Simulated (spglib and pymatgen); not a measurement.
```
CELL_PARAMETERS angstrom
      3.78335     0.00000     0.00000
      0.00000     2.27842     3.01017
      0.00000    -2.27842     3.01017
ATOMIC_POSITIONS crystal
  Sm 0.00000 0.99167 0.99167
  Fe 0.50000 0.39188 0.39188
  C  0.50000 0.54673 0.85471
  C  0.50000 0.85471 0.54673
```

Task: Give the reciprocal lattice vectors (with 2π) and the volume of the Brillouin zone.

Result: rows in 1/Å:
```
 1.6607   0.0000   0.0000
 0.0000   1.3788   1.0437
 0.0000  -1.3788   1.0437
```

Zone volume 4.780 Å⁻³.

Task: Reduce the Γ-centred 12×12×12 Monkhorst–Pack mesh by symmetry and time reversal: how many points are left?

Result: 301 of 1728.

The structure is the DFT-relaxed one (GGA, GGA+U or r2SCAN) of Materials Project entry mp-999178. Worked out with spglib and pymatgen to 0.01 Å.
